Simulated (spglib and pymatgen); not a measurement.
Total pair distribution g(r) of the ideal crystal, all pairs weighted alike, broadened by a Gaussian of σ = 0.08 Å:

```csv
r (Å),g(r)
2.4,0.00
2.5,0.02
2.6,0.32
2.7,1.33
2.8,1.49
2.9,2.27
3.0,4.36
3.1,4.10
3.2,1.29
3.3,0.13
3.4,0.51
3.5,2.15
3.6,2.57
3.7,1.70
3.8,0.77
3.9,0.25
4.0,0.35
4.1,0.19
4.2,0.03
4.3,0.10
4.4,0.48
4.5,0.51
4.6,0.44
4.7,0.49
4.8,0.21
4.9,0.66
5.0,1.43
5.1,1.20
5.2,0.84
5.3,0.39
5.4,1.32
5.5,2.54
5.6,1.97
5.7,2.22
5.8,2.52
5.9,1.52
6.0,0.59
```

Q: To which candidate does the pair distribution belong?
A. Zr5ZnSn3, P6₃/mcm (No. 193), a = b = 8.6827 Å, c = 5.8787 Å, α = β = 90.00°, γ = 120.00°
B. Zr5Sn3P, P6₃/mcm (No. 193), a = b = 8.6045 Å, c = 5.9436 Å, α = β = 90.00°, γ = 120.00°
C. Zr3Zn3C, Fd-3m, origin choice 1 (No. 227), a = b = c = 12.1856 Å, α = β = γ = 90.00°

A: A, Zr5ZnSn3, P6₃/mcm (No. 193), a = b = 8.6827 Å, c = 5.8787 Å, α = β = 90.00°, γ = 120.00°

Other candidates: Zr3Zn3C, DFT-relaxed, Materials Project mp-703492; Zr5Sn3P, DFT-relaxed, Materials Project mp-1188507.

Coordinates from mp-1189981 of the Materials Project (computed, not measured). Analysis: spglib and pymatgen, 0.01 Å.
